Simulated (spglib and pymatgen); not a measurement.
An unreduced description of a crystal follows.

```cif
data_H4As8Li4Sr12
_chemical_formula_sum 'As8 H4 Li4 Sr12'
_space_group_name_H-M_alt 'P 1'
_space_group_IT_number 1
_cell_length_a 17.49155
_cell_length_b 12.09991
_cell_length_c 18.06021
_cell_angle_alpha 132.065
_cell_angle_beta 14.416
_cell_angle_gamma 133.769
loop_
_space_group_symop_operation_xyz
  'x, y, z'
loop_
_atom_site_label
_atom_site_type_symbol
_atom_site_fract_x
_atom_site_fract_y
_atom_site_fract_z
_atom_site_occupancy
As1 As 0.04993 0.60345 0.00271 1
As2 As 0.71185 0.47755 0.50271 1
As3 As 0.86115 0.12685 0.50271 1
As4 As 0.86115 0.07621 0.00271 1
As5 As 0.71185 0.42691 0.00271 1
As6 As 0.52307 0.57659 0.00271 1
As7 As 0.52307 0.95031 0.50271 1
As8 As 0.04993 0.97717 0.50271 1
H1 H 0.30988 0.31191 0.50271 1
H2 H 0.26312 0.24185 0.00271 1
H3 H 0.26312 0.76515 0.50271 1
H4 H 0.30988 0.78861 0.00271 1
Li1 Li 0.39531 0.00048 0.50271 1
Li2 Li 0.17769 0.55328 0.00271 1
Li3 Li 0.39531 0.27090 0.00271 1
Li4 Li 0.17769 0.28286 0.50271 1
Sr1 Sr 0.73787 0.18366 0.00271 1
Sr2 Sr 0.41442 0.71742 0.00271 1
Sr3 Sr 0.15858 0.96158 0.00271 1
Sr4 Sr 0.73787 0.77284 0.50271 1
Sr5 Sr 0.47570 0.34744 0.50271 1
Sr6 Sr 0.83513 0.78092 0.00271 1
Sr7 Sr 0.09730 0.20632 0.00271 1
Sr8 Sr 0.09730 0.46904 0.50271 1
Sr9 Sr 0.15858 0.83634 0.50271 1
Sr10 Sr 0.47570 0.08472 0.00271 1
Sr11 Sr 0.41442 0.59218 0.50271 1
Sr12 Sr 0.83513 0.37010 0.50271 1
```

Task: What is the symmetry of this crystal? Give space group, standard cell and sites.

Result: Orthorhombic, point group mmm, Pearson symbol oP28; the primitive cell holds 28 atoms. Sites, in one of the equivalent choices of origin:

Space group Pnma (No. 62); a = 12.0999 Å, b = 4.4963 Å, c = 12.6312 Å, α = β = γ = 90.00°

```json
[
 {"atom": "Li", "site": "4c", "symmetry": ".m.", "x": "0.1352", "y": "0.2500", "z": "0.1412"},
 {"atom": "Sr", "site": "4c", "symmetry": ".m.", "x": "0.0626", "y": "0.2500", "z": "0.3779"},
 {"atom": "Sr", "site": "4c", "symmetry": ".m.", "x": "0.2054", "y": "0.2500", "z": "0.7014"},
 {"atom": "Sr", "site": "4c", "symmetry": ".m.", "x": "0.3686", "y": "0.2500", "z": "0.4392"},
 {"atom": "H", "site": "4c", "symmetry": ".m.", "x": "0.2384", "y": "0.2500", "z": "0.2734"},
 {"atom": "As", "site": "4c", "symmetry": ".m.", "x": "0.3131", "y": "0.2500", "z": "0.0134"},
 {"atom": "As", "site": "4c", "symmetry": ".m.", "x": "0.0253", "y": "0.7500", "z": "0.1754"}
]
```

The structure is the DFT-relaxed one (GGA, GGA+U or r2SCAN) of Materials Project entry mp-1192357. By spglib and pymatgen, symprec 0.01 Å.
